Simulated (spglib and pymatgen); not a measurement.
```cif
data_In3Lu3Pt3
_chemical_formula_sum 'Lu3 In3 Pt3'
_space_group_name_H-M_alt 'P-62m'
_space_group_IT_number 189
_space_group_name_Hall 'P -6 -2'
_cell_length_a 7.55684
_cell_length_b 7.55684
_cell_length_c 3.76768
_cell_angle_alpha 90.000
_cell_angle_beta 90.000
_cell_angle_gamma 120.000
loop_
_atom_site_label
_atom_site_type_symbol
_atom_site_symmetry_multiplicity
_atom_site_Wyckoff_symbol
_atom_site_fract_x
_atom_site_fract_y
_atom_site_fract_z
_atom_site_occupancy
Lu1 Lu 3 g 0.40463 0.40463 0.50000 1
In1 In 3 f 0.00000 0.26338 0.00000 1
Pt1 Pt 1 b 0.00000 0.00000 0.50000 1
Pt2 Pt 2 c 0.33333 0.66667 0.00000 1
```

Problem. What layers does a cut along (110) meet, and what is the surface unit cell?

Solution. Surface mesh 3.768 Å × 13.089 Å, angle 90.0°, area 49.31 Å². The stacking repeats (up to a lateral shift) every 3.778 Å. Layers (atoms within 0.1 Å grouped), per mesh:

```
layer  height (Å)  atoms  gap to next (Å)
-----  ----------  -----  ---------------
1            0.00    In2             0.79
2            0.79     In             0.46
3            1.25    Lu2             0.81
4            2.06     Lu             0.72
5            2.78    Pt3             1.00
```

Structure: Materials Project mp-569848, relaxed with DFT. (spglib and pymatgen; tolerance 0.01 Å.)
